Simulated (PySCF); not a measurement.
Input file for PySCF: R-BP86/6-31G* on C4H10O (SMILES CCOCC), a point of a torsion scan.

```python
from pyscf import gto, scf, dft, mp
from pyscf.data.elements import chemcore

mol = gto.M(
    atom='''
    C     2.45210202   -0.25256676   -0.29228184
    C     1.10382105    0.40468746   -0.02590087
    O     0.29754187   -0.09733695    1.03341993
    C     0.73824545   -1.17841703    1.82302265
    C     1.57301340   -0.74402029    3.02969521
    H     3.09618830   -0.21576288    0.58184432
    H     2.33878794   -1.28747968   -0.60720965
    H     2.93725551    0.29285976   -1.09816454
    H     1.26940004    1.46963370    0.18964651
    H     0.49156416    0.33903851   -0.93579212
    H     1.28444971   -1.91990122    1.23049257
    H    -0.18482518   -1.64571982    2.18249651
    H     1.78693049   -1.60637624    3.65601984
    H     1.01869789   -0.01235857    3.61165240
    H     2.51347701   -0.29448958    2.72155388
    ''',
    basis='6-31g*',
    cart=True,
    charge=0, spin=0, verbose=3, max_memory=1800)
mf = dft.RKS(mol, xc='b88,p86')
mf.conv_tol = 1e-8
mf.max_cycle = 100
mf.kernel()
if not mf.converged:
    mf = mf.newton().run(mf.mo_coeff, mf.mo_occ)
```

The log:

```
converged SCF energy = -233.635920448413
```

Self-consistency was reached.

Cost: roughly 4 core-seconds.
